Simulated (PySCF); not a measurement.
Gas-phase reaction: BF3.NH3 + HF ⇌ H2BNH2 + 4 F

Method: PySCF energies (xtb for GFN2) plus ideal-gas RRHO corrections (1 bar). † marks an energy on the PBE0/def2-TZVP geometry and frequencies; other levels use their own. 6-31G* has spherical d functions here. Open shells (unrestricted): F (multiplicity 2, electronic degeneracy 6); the rest are closed-shell singlets. GFN2 has no spin-polarisation term. Spin-orbit splitting is ignored; it lowers the true energy and changes the entropy of F. B3LYP is the form with VWN-RPA correlation. Adducts (BF3.NH3) have no counterpoise correction, and HF, PBE, BLYP, B3LYP and PBE0 lack dispersion. BF3.NH3, H2BNH2: computed as isolated molecules; such fragments, hydroxides, amides, oligomers or adducts are transient or little studied in the gas. The harmonic model lacks anharmonicity and excited electronic states, which grow with temperature; levels with a mode under 35 cm⁻¹ are left out. Internal rotation in BF3.NH3 is treated as a harmonic vibration of one conformer, which makes the entropy rough.

ΔH° and ΔS° at 298 K: B3LYP/6-31G* 1690 kJ, 394 J/K; B3LYP/def2-TZVP† 1703 kJ, 396 J/K; GFN2-xTB 1480 kJ, 384 J/K.

Problem. With the heat capacities included, give log10 K (1 bar) at 500, 800, 1200, 1400, 1600 K from B3LYP/6-31G*, B3LYP/def2-TZVP†, GFN2-xTB.

Solution. 
```tsv
T (K)	B3LYP/6-31G*	B3LYP/def2-TZVP†	GFN2-xTB
500	-155.9	-157.2	-134.5
800	-89.6	-90.3	-76.4
1200	-52.7	-53.2	-44.2
1400	-42.1	-42.5	-35.0
1600	-34.2	-34.6	-28.0
```
